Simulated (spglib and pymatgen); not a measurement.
# Rb$_{2}$O$_{3}$: a form to analyse

Consider the following.

```
Rb2O3
1.0
   -4.69158     4.69158     4.69158
    4.69158    -4.69158     4.69158
    4.69158     4.69158    -4.69158
Rb O
8 12
Direct
  0.50000   0.00000   0.10234
  0.00000   0.60234   0.50000
  0.39766   0.39766   0.39766
  0.60234   0.50000   0.00000
  0.00000   0.10234   0.50000
  0.50000   0.00000   0.60234
  0.10234   0.50000   0.00000
  0.89766   0.89766   0.89766
  0.55003   0.75000   0.30003
  0.25000   0.05003   0.80003
  0.94997   0.25000   0.19997
  0.75000   0.44997   0.69997
  0.30003   0.55003   0.75000
  0.80003   0.25000   0.05003
  0.19997   0.94997   0.25000
  0.69997   0.75000   0.44997
  0.75000   0.30003   0.55003
  0.05003   0.80003   0.25000
  0.25000   0.19997   0.94997
  0.44997   0.69997   0.75000
```

Reduce this cell to its standard setting and name the space group.

Cubic, point group -43m, Pearson symbol cI40; the primitive cell holds 20 atoms. Sites, in one of the equivalent choices of origin:

Space group I-43d (No. 220); a = b = c = 9.3832 Å, α = β = γ = 90.00°

```tsv
atom	site	symmetry	x	y	z
Rb	16c	.3.	0.1988	0.1988	0.1988
O	24d	2..	0.0500	0.5000	0.2500
```

The structure is the DFT-relaxed one (GGA, GGA+U or r2SCAN) of Materials Project entry mp-2571. (spglib and pymatgen; tolerance 0.01 Å.)
